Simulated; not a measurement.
Job for the program: R-B2PLYP/def2-TZVPP on C4H11N (SMILES CCCCN).

Input for the program:
```yaml
crystal:
  periodic: [false, false, false]
  atoms:
    - {symbol: C, position_ang: [-1.96994389, 0.44574096, 0.37828876]}
    - {symbol: C, position_ang: [-1.14920793, -0.25614488, -0.70293944]}
    - {symbol: C, position_ang: [0.34189901, 0.08930323, -0.67769974]}
    - {symbol: C, position_ang: [1.08228938, -0.40160594, 0.56913492]}
    - {symbol: N, position_ang: [2.52119167, -0.14044277, 0.59662078]}
    - {symbol: H, position_ang: [-1.85559896, 1.53083168, 0.31158830]}
    - {symbol: H, position_ang: [-1.66589415, 0.14250823, 1.38131738]}
    - {symbol: H, position_ang: [-3.03226940, 0.21726747, 0.27548270]}
    - {symbol: H, position_ang: [-1.26763923, -1.34058166, -0.60507999]}
    - {symbol: H, position_ang: [-1.55511689, 0.00497187, -1.68419392]}
    - {symbol: H, position_ang: [0.82663996, -0.34560732, -1.55848296]}
    - {symbol: H, position_ang: [0.46683014, 1.17543853, -0.76214971]}
    - {symbol: H, position_ang: [0.65122384, 0.05025919, 1.46503903]}
    - {symbol: H, position_ang: [0.93534938, -1.48144652, 0.67174314]}
    - {symbol: H, position_ang: [2.70000481, 0.85704524, 0.55800879]}
    - {symbol: H, position_ang: [2.97024225, -0.54753729, -0.21667803]}
basis:
  gaussian:
    orbitals: def2-TZVPP
hamiltonian:
  xc: {name: B2PLYP}
magnetization: {spin_polarized: false}
correlation: {electrons: outside_noble_gas}
scf: {lower_state_search: off}
```

The head of its log:

```
WARN dft: RAYON_NUM_THREADS=2 ignored (pool sized by the plan → 2); use --threads N
Functional definition: B2PLYP
these checks for a lower state are left out or cut short: stability, starts, cluster_reference, orbital_swaps, neighbouring_geometries, increment
integrals: 1.08 GiB planned
1784 factors; integrals over basis functions are off by at most 1.4e-3 eV
mean field: 1.92 GiB planned
mean field evaluation 1: about -5797.7335 eV, gradient 6.1e1 eV
mean field evaluation 2: about -5797.8475 eV, gradient 6.1e1 eV
mean field evaluation 4: about -5806.2764 eV, gradient 3.4e0 eV
mean field evaluation 8: about -5806.3093 eV, gradient 4.3e-1 eV
mean field evaluation 16: about -5806.3098 eV, gradient 1.5e-4 eV
mean field -5806.30977499 eV, -213.3779485726 hartree, gradient 5.6e-6 eV, S^2 0.000000; 0 other end points of the search recorded, 0 dependent functions left out
5 core orbitals not correlated
reference -5806.30996672 eV, -213.3779556186 hartree; 16, 16 occupied and 288, 288 virtual orbitals, 1784 factors
```

Problem. Predict the final total energy.

Solution. -213.6787 hartree.
